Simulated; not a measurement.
Reaction: C3H6O (SMILES CC(C)=O) → C3H6O (SMILES C[C@H]1CO1)
Each species at its own B3LYP-D3(BJ)/def2-TZVP minimum.

Total energies in hartree. UHF or UKS for unpaired electrons; spin-orbit terms are left out. Cores are frozen in correlated methods. No relativity.

```tsv
species	HF/cc-pVTZ	CCSD(T)/cc-pVTZ	HF/cc-pVQZ	CCSD(T)/cc-pVQZ	CCSD(T)/cc-pVDZ	CCSDT(Q)/cc-pVDZ
1: C3H6O (propan-2-one, SMILES CC(C)=O)	-192.03408	-192.83646	-192.04789	-192.89543	-192.63669	-192.63907
2: C3H6O (SMILES C[C@H]1CO1)	-191.98105	-192.79077	-191.99461	-192.84964	-192.58637	-192.58859
```

Work out the isomerisation energy (electronic) in kcal/mol: take Hartree-Fock from cc-pVQZ, extrapolate the CCSD(T) correlation energy as X^-3 (X = 3, 4), and add CCSDT(Q) - CCSD(T) in cc-pVDZ. 1 hartree = 627.51 kcal/mol.


Species 1: correlation (64·(-0.84754) - 27·(-0.80238))/37 = -0.88049; step -0.00238; E1 = -192.04789 + (-0.88049) + (-0.00238) = -192.93076
Species 2: correlation (64·(-0.85503) - 27·(-0.80972))/37 = -0.88809; step -0.00222; E2 = -191.99461 + (-0.88809) + (-0.00222) = -192.88492
-1·E1 +1·E2 = 0.04584 hartree = 28.8 kcal/mol.
